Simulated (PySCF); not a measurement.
Gas-phase reaction: SbCl5 + 5 F = SbF5 + 5 Cl

Energies from PySCF, thermal terms from the rigid-rotor harmonic-oscillator model, ideal gas at 1 bar. † marks an energy on the PBE0/def2-TZVP geometry and frequencies; other levels use their own. MP2 freezes the core. Open shells (unrestricted): F (multiplicity 2, electronic degeneracy 6), Cl (multiplicity 2, electronic degeneracy 6); the rest are closed-shell singlets. Spin-orbit splitting is ignored; it lowers the true energy and changes the entropy of F, Cl. Sb: scalar-relativistic def2 core potential, no spin-orbit coupling. MP2 isn't extrapolated to the basis-set limit; its ΔH°(298 K) is -662.7 kJ in def2-SVP and -675.0 kJ in def2-TZVPP. The harmonic model lacks anharmonicity and excited electronic states, which grow with temperature; levels with a mode under 35 cm⁻¹ are left out. Soft modes under 120 cm⁻¹ make the harmonic entropy rough for SbCl5, SbF5.

```json
[
 {"level": "HF/def2-TZVP†", "ΔE electronic, kJ": "-398", "ΔH°(298 K), kJ": "-390", "ΔS°(298 K), J/K": "-20", "ΔG°(1000 K), kJ": "-364"},
 {"level": "M06-2X/def2-TZVP†", "ΔE electronic, kJ": "-643", "ΔH°(298 K), kJ": "-635", "ΔS°(298 K), J/K": "-20", "ΔG°(1000 K), kJ": "-609"},
 {"level": "MP2/def2-SVP†", "ΔE electronic, kJ": "-671", "ΔH°(298 K), kJ": "-663", "ΔS°(298 K), J/K": "-20", "ΔG°(1000 K), kJ": "-637"},
 {"level": "MP2/def2-TZVPP†", "ΔE electronic, kJ": "-683", "ΔH°(298 K), kJ": "-675", "ΔS°(298 K), J/K": "-20", "ΔG°(1000 K), kJ": "-649"},
 {"level": "PBE/def2-TZVP†", "ΔE electronic, kJ": "-668", "ΔH°(298 K), kJ": "-660", "ΔS°(298 K), J/K": "-20", "ΔG°(1000 K), kJ": "-635"},
 {"level": "PBE0/def2-QZVP†", "ΔE electronic, kJ": "-602", "ΔH°(298 K), kJ": "-594", "ΔS°(298 K), J/K": "-20", "ΔG°(1000 K), kJ": "-568"},
 {"level": "PBE0/def2-TZVP", "ΔE electronic, kJ": "-581", "ΔH°(298 K), kJ": "-573", "ΔS°(298 K), J/K": "-20", "ΔG°(1000 K), kJ": "-547"},
 {"level": "r2SCAN/def2-TZVP†", "ΔE electronic, kJ": "-620", "ΔH°(298 K), kJ": "-612", "ΔS°(298 K), J/K": "-20", "ΔG°(1000 K), kJ": "-587"},
 {"level": "LDA/def2-TZVP†", "ΔE electronic, kJ": "-779", "ΔH°(298 K), kJ": "-771", "ΔS°(298 K), J/K": "-20", "ΔG°(1000 K), kJ": "-745"},
 {"level": "ωB97M-V/def2-TZVP†", "ΔE electronic, kJ": "-609", "ΔH°(298 K), kJ": "-601", "ΔS°(298 K), J/K": "-20", "ΔG°(1000 K), kJ": "-576"},
 {"level": "ωB97X-V/def2-TZVP†", "ΔE electronic, kJ": "-633", "ΔH°(298 K), kJ": "-625", "ΔS°(298 K), J/K": "-20", "ΔG°(1000 K), kJ": "-599"}
]
```
ΔH° is lowest at LDA/def2-TZVP† and highest at HF/def2-TZVP†. No reference value is set beside these.
